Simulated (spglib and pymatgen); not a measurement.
Space group Immm (No. 71); a = 9.3014 Å, b = 9.6478 Å, c = 9.8925 Å, α = 90.00°, β = 90.00°, γ = 90.00°

```csv
atom,site,symmetry,x,y,z
Tb,8l,m..,0.0000,0.3017,0.2639
Tb,8m,.m.,0.1891,0.0000,0.3257
Tb,8n,..m,0.2180,0.1808,0.0000
Ga,2b,mmm,0.5000,0.0000,0.0000
Ga,2d,mmm,0.0000,0.5000,0.0000
Co,4h,m2m,0.0000,0.1592,0.5000
Co,4i,mm2,0.0000,0.0000,0.1141
```

Question: Decompose the zone-centre vibrations into irreducible representations and say which are IR or Raman active.

Answer: Point group mmm, 18 atoms in the primitive cell, 54 modes. Γ = 8Ag + 5B1g + 5B2g + 6B3g + 3Au + 9B1u + 9B2u + 9B3u. Acoustic: B1u + B2u + B3u. IR active: 8B1u + 8B2u + 8B3u. Raman active: 8Ag + 5B1g + 5B2g + 6B3g. Silent: 3Au. (Labels as in phonopy's character tables, standard setting.)

Question: State what symmetry allows for the dielectric, piezoelectric and elastic tensors.

Answer: 
| Property | Result |
|---|---|
| Point group | mmm |
| Centre of inversion | yes |
| Chiral (Sohncke) group | no |
| Spontaneous polarisation | forbidden |
| Dielectric tensor | 3 independent; non-zero ε11, ε22, ε33 |
| Piezoelectric tensor | all zero |
| Elastic tensor | 9 independent; non-zero C11, C12, C13, C22, C23, C33, C44, C55, C66 |

(Cartesian frame: a along x, b in the xy plane; Voigt indices.)

The structure is the DFT-relaxed one (GGA, GGA+U or r2SCAN) of Materials Project entry mp-1188624. (spglib and pymatgen; tolerance 0.01 Å.)
